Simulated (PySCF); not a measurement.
Gas-phase reaction: B(OH)3 + 4 BO → B2O + (HBO2)3

Energies from PySCF (xtb for GFN2), thermal terms from the rigid-rotor harmonic-oscillator model, ideal gas at 1 bar. † marks an energy on the PBE0/def2-TZVP geometry and frequencies; other levels use their own. MP2 freezes the core. Open shells (unrestricted): BO (multiplicity 2); the rest are closed-shell singlets. GFN2 has no spin-polarisation term. B3LYP is the form with VWN-RPA correlation. MP2 isn't extrapolated to the basis-set limit. Strong static correlation: B2O.

```
level               ΔH°(298 K), kJ
------------------  --------------
B3LYP/def2-TZVP†        (withheld)
GFN2-xTB                      -899
M06-2X/def2-TZVP†            -1141
MP2/def2-SVP†           (withheld)
MP2/def2-TZVPP†              -1065
PBE/def2-SVP                 -1077
PBE/def2-TZVP†          (withheld)
PBE0/def2-SVP†               -1135
r2SCAN/def2-TZVP†            -1050
ωB97X-V/def2-TZVP†      (withheld)
```

Question: Some entries are withheld; supply them.

Answer: 
- B3LYP/def2-TZVP†, ΔH°(298 K), kJ: -1070
- MP2/def2-SVP†, ΔH°(298 K), kJ: -1025
- PBE/def2-TZVP†, ΔH°(298 K), kJ: -1035
- ωB97X-V/def2-TZVP†, ΔH°(298 K), kJ: -1174
